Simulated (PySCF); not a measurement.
Gas-phase reaction: AlH + CH3Cl + 2 C2H3 (vinyl) → Al(CH3)2Cl + C3H4 (allene)

Energies from PySCF, thermal terms from the rigid-rotor harmonic-oscillator model, ideal gas at 1 bar. † marks an energy on the PBE0/def2-TZVP geometry and frequencies; other levels use their own. Open shells (unrestricted): C2H3 (vinyl) (multiplicity 2); the rest are closed-shell singlets. B3LYP is the form with VWN-RPA correlation. Methyl groups turn as free rotors in Al(CH3)2Cl. Al(CH3)2Cl: computed as isolated molecules; such fragments, hydroxides, amides, oligomers or adducts are transient or little studied in the gas. The harmonic model lacks anharmonicity and excited electronic states, which grow with temperature; levels with a mode under 35 cm⁻¹ are left out.

ΔH° and ΔS° at 298 K: B3LYP/def2-TZVP† -789 kJ, -301 J/K; BLYP/def2-TZVP† -768 kJ, -301 J/K; PBE/def2-SVP -830 kJ, -301 J/K.

Problem. With the heat capacities included, give log10 K (1 bar) at 500, 1000, 1200, 1400, 1800 K from B3LYP/def2-TZVP†, BLYP/def2-TZVP†, PBE/def2-SVP.

Solution. 
```tsv
T (K)	B3LYP/def2-TZVP†	BLYP/def2-TZVP†	PBE/def2-SVP
500	66.7	64.5	71.0
1000	25.6	24.6	27.8
1200	18.8	17.9	20.7
1400	14.0	13.2	15.6
1800	7.6	7.0	8.8
```
